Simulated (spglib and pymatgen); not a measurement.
**EuHfS3 structure problem**

EuHfS₃: orthorhombic, a = 7.0785 Å, b = 9.6417 Å, c = 6.6070 Å, α = 90.00°, β = 90.00°, γ = 90.00°.

**Question.** Compute d for (231) and (1 -1 3) and their interplanar angle.

**Answer.** d(231) = 2.239 Å, d(1 -1 3) = 2.055 Å, angle between normals 69.4°; both lie in the zone [2 -1 -1].

**Question.** Give the spacings of the planes (313) and (0 1 -1) and the angle between them.

**Answer.** d(313) = 1.588 Å, d(0 1 -1) = 5.450 Å, angle between normals 120.1°; both lie in the zone [-4 3 3].

**Question.** Compute d for (011) and (-2 3 -1) and their interplanar angle.

**Answer.** d(011) = 5.450 Å, d(-2 3 -1) = 2.239 Å, angle between normals 83.4°; both lie in the zone [-2 -1 1].

Structure: Materials Project mp-1190059, relaxed with DFT. (spglib and pymatgen; tolerance 0.01 Å.)
